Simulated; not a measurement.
Be(GeH3)2 (BeGe₂H₆), SMILES [Be]([GeH3])[GeH3]. Atoms are numbered in the order given.

```xyz
9

Be     0.0000     0.0000     0.0000
Ge     0.0000     0.0000    -2.2114
H      1.4260    -0.0372    -2.8057
H     -0.7452    -1.2164    -2.8057
H     -0.6808     1.2535    -2.8057
Ge     0.0000     0.0000     2.2114
H      1.4260     0.0372     2.8057
H     -0.7452     1.2164     2.8057
H     -0.6808    -1.2535     2.8057
```

Geometry optimised at PBE0-D3(BJ)/def2-SVP. The structure was generated by enumeration; whether it is a known compound was not checked.

Two levels are set side by side: PBE-D3(BJ)/def2-SVP and PBE0-D3(BJ)/def2-SVP. Each level has its own optimised geometry; the coordinates shown are those of the second. Differences are taken from unrounded values.

```tsv
quantity	PBE0-D3(BJ)
mean bond length (Å)	1.712
bond Be1–Ge2 (Å)	2.211
bond Be1–Ge6 (Å)	2.211
bond Ge2–H3 (Å)	1.545
bond Ge2–H4 (Å)	1.545
bond Ge2–H5 (Å)	1.545
bond Ge6–H7 (Å)	1.545
bond Ge6–H8 (Å)	1.545
bond Ge6–H9 (Å)	1.545
```

Q: What does PBE-D3(BJ) give, and how far is it from PBE0-D3(BJ)? (Estimate from the structure and the level; the computed values follow.)

A: 
```csv
quantity,PBE-D3(BJ),PBE-D3(BJ) minus PBE0-D3(BJ)
mean bond length (Å),1.720,0.008
bond Be1–Ge2 (Å),2.209,-0.002
bond Be1–Ge6 (Å),2.209,-0.002
bond Ge2–H3 (Å),1.557,0.012
bond Ge2–H4 (Å),1.557,0.012
bond Ge2–H5 (Å),1.557,0.012
bond Ge6–H7 (Å),1.557,0.012
bond Ge6–H8 (Å),1.557,0.012
bond Ge6–H9 (Å),1.557,0.012
```

Exact exchange shortens and stiffens bonds; PBE has none. Differences between two approximate levels are no errors against the true value.
